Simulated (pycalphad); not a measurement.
CALPHAD calculation (pycalphad, COST 507 light-alloy database (1999)), 1 atm. The database dates from 1999; later assessments differ in places, in temperatures and in the compounds included.

### Question
How does the equilibrium phase assembly of Al-2.644Zn-6.689Sn (wt.%) change on cooling from 827 °C to 87 °C?

### Answer
```tsv
T (°C)	phases above	phases below
646.0	liquid	fcc + liquid
221.3	fcc + liquid	bct (Sn) + fcc + liquid
221.0	bct (Sn) + fcc + liquid	bct (Sn) + fcc
```
Changes were sought between steps of 20 K, so a narrower field can be missed.
